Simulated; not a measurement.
Input:

Input for the program:
```yaml
crystal:
  periodic: [false, false, false]
  atoms:
    - {symbol: C, position_ang: [2.02642509, -0.88903681, 0.36748483]}
    - {symbol: C, position_ang: [0.60912094, -0.47681478, 0.45787108]}
    - {symbol: C, position_ang: [-0.27106483, -0.91193448, -0.74027805]}
    - {symbol: C, position_ang: [-1.54801548, -0.07023102, -0.59721377]}
    - {symbol: C, position_ang: [-1.10961479, 1.23803452, 0.11547125]}
    - {symbol: C, position_ang: [0.38051172, 1.05001014, 0.46223881]}
    - {symbol: H, position_ang: [2.66161842, -0.46909363, -0.40314972]}
    - {symbol: H, position_ang: [2.44426955, -1.65666669, 1.00275911]}
    - {symbol: H, position_ang: [0.16318319, -0.89680487, 1.36633174]}
    - {symbol: H, position_ang: [0.25405574, -0.66253217, -1.66683488]}
    - {symbol: H, position_ang: [-0.46007939, -1.98568894, -0.75100207]}
    - {symbol: H, position_ang: [-2.02048616, 0.12009219, -1.56136181]}
    - {symbol: H, position_ang: [-2.27924696, -0.60418236, 0.01251972]}
    - {symbol: H, position_ang: [-1.26263668, 2.11571025, -0.51320318]}
    - {symbol: H, position_ang: [-1.69858046, 1.39463114, 1.02028606]}
    - {symbol: H, position_ang: [1.01238599, 1.49661122, -0.31079429]}
    - {symbol: H, position_ang: [0.66134068, 1.50775857, 1.41100461]}
basis:
  gaussian:
    orbitals: def2-TZVP
hamiltonian:
  xc: b3lyp
  dispersion: d3bj
magnetization: {spin_polarized: true, initial_magnetization: 1}
phonons: {temperatures: {t_min: 298.15, t_max: 298.15, t_step: 100}}
```

### Question
Predict the final energy.

### Answer
-235.31334 Eh (B3LYP-D3(BJ)/def2-TZVP). The basis has 252 functions.

It need not be the lowest isomer of its formula.
